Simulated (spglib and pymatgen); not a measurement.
Hf10CuSn7 structure problem

```
CELL_PARAMETERS angstrom
      8.62027     0.00000     0.00000
     -4.31014     7.46537     0.00000
      0.00000     0.00000     5.83403
ATOMIC_POSITIONS crystal
  Hf 0.33333 0.66667 0.50000
  Hf 0.66667 0.33333 0.50000
  Hf 0.66667 0.33333 0.00000
  Hf 0.33333 0.66667 0.00000
  Hf 0.00000 0.72849 0.26416
  Hf 0.00000 0.27151 0.73584
  Hf 0.27151 0.27151 0.26416
  Hf 0.72849 0.72849 0.73584
  Hf 0.72849 0.00000 0.26416
  Hf 0.27151 0.00000 0.73584
  Cu 0.00000 0.00000 0.50000
  Sn 0.00000 0.38732 0.24478
  Sn 0.00000 0.61268 0.75522
  Sn 0.61268 0.61268 0.24478
  Sn 0.38732 0.38732 0.75522
  Sn 0.38732 0.00000 0.24478
  Sn 0.61268 0.00000 0.75522
  Sn 0.00000 0.00000 0.00000
```

Task: Compute the reciprocal basis b1, b2, b3 (a_i·b_j = 2π δ_ij).

Result: rows in 1/Å:
```
0.7289  0.4208  0.0000
0.0000  0.8416  0.0000
0.0000  0.0000  1.0770
```

Zone volume 0.6607 Å⁻³.

Task: How many irreducible k-points remain of a Γ-centred 4×4×4 mesh, with time reversal?

Result: 13 of 64.

Coordinates from mp-1224607 of the Materials Project (computed, not measured). By spglib and pymatgen, symprec 0.01 Å.
